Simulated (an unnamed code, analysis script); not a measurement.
Entries from a set of simulations; values are calculated unless marked as measured.

**Stoner picture of ZrOs**

The structure is cubic, space group Pm-3m (No. 221). The conventional cell has a = 3.263 Å, b = 3.263 Å, c = 3.263 Å, α = 90.00°, β = 90.00°, γ = 90.00°. Nearest to Zr lie 8 Os at 2.83 Å. Os has 8 Zr at 2.83 Å nearest. Farther neighbours are not listed.

- method: PBE, PAW set soft_2; collinear runs at fixed total moment and in a field on the spins (and 5 further levels or steps)
- program: the unnamed code and analysis script 1
- settings of one run: cutoff 420 eV, 10×10×10 k-mesh, Fermi-Dirac occupations, smearing width 0.05 eV
- cost: 16 runs, 81 s in all on 1 thread of Arm Neoverse V2, shared host (the runs of this entry)
- state of the free run: non-magnetic
- net moment of the free run: 0 μB
- energy of the free run from the state without spin: 0 meV a cell
- lowest of the fixed moments tried: M = 0 μB, 0 meV
- dM/dB between 0 and 100 T: 0.0112 μB a cell per 1000 T

From parallel starts in this cell no moment survives, so no ferromagnetic state is found at this level (opposed orders were not tried), and it is far: a cell moment of 0.5 μB costs 236 meV. E(M) is lowest at M = 0 and costs 545 meV at 0.9 μB.

[Hosts, paths, dates, database ids (printed as entryN), source tags and the programs' standing remarks are cut or masked in the printed files.]
